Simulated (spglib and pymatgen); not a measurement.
Space group P6₃/mmc (No. 194); a = b = 7.2878 Å, c = 5.8125 Å, α = β = 90.00°, γ = 120.00°

```json
[
 {"atom": "Pr", "site": "2d", "symmetry": "-6m2", "x": "0.6667", "y": "0.3333", "z": "0.2500"},
 {"atom": "Ho", "site": "6h", "symmetry": "mm2", "x": "0.1639", "y": "0.3279", "z": "0.2500"}
]
```

Task: What layers does a cut along (101) meet, and what is the surface unit cell?

Result: Surface mesh 7.288 Å × 9.322 Å, angle 113.0°, area 62.53 Å². The stacking repeats (up to a lateral shift) every 4.276 Å. Layers (atoms within 0.1 Å grouped), per mesh:

| layer | height (Å) | atoms | gap to next (Å) |
|---|---|---|---|
| 1 | 0.01 | Pr Ho | 0.69 |
| 2 | 0.70 | Ho Pr | 1.43 |
| 3 | 2.13 | Ho2 | 0.74 |
| 4 | 2.86 | Ho2 | 1.43 |

The structure is the DFT-relaxed one (GGA, GGA+U or r2SCAN) of Materials Project entry mp-975658. (spglib and pymatgen; tolerance 0.01 Å.)
